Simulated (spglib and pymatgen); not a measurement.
The cell below is in an arbitrary setting: basis, origin, orientation and order of atoms are not standard.

```
Ce(AlGe)2
1.0
   -6.20170    -1.30004    -5.05366
   -2.49242    -3.42734    -5.41455
   -9.35132    -2.87933    -2.60416
Al Ce Ge
2 1 2
Direct
  0.20856   0.62826   0.13029
  0.20856   0.01071   0.46363
  0.20856   0.31948   0.79696
  0.20856   0.25051   0.13029
  0.20856   0.38846   0.46363
```

Task: Find the space group, the conventional cell and the occupied Wyckoff positions.

Result: Trigonal, point group -3m, Pearson symbol hP5; the primitive cell holds 5 atoms. Sites, in one of the equivalent choices of origin:

Space group P-3m1 (No. 164); a = b = 4.291 Å, c = 6.876 Å, α = β = 90.00°, γ = 120.00°

```
atom  site  symmetry       x       y       z
----  ----  --------  ------  ------  ------
Ce      1a      -3m.  0.0000  0.0000  0.0000
Al      2d       3m.  0.6667  0.3333  0.3579
Ge      2d       3m.  0.3333  0.6667  0.2644
```

Structure: Materials Project mp-7101, relaxed with DFT. (spglib and pymatgen; tolerance 0.01 Å.)
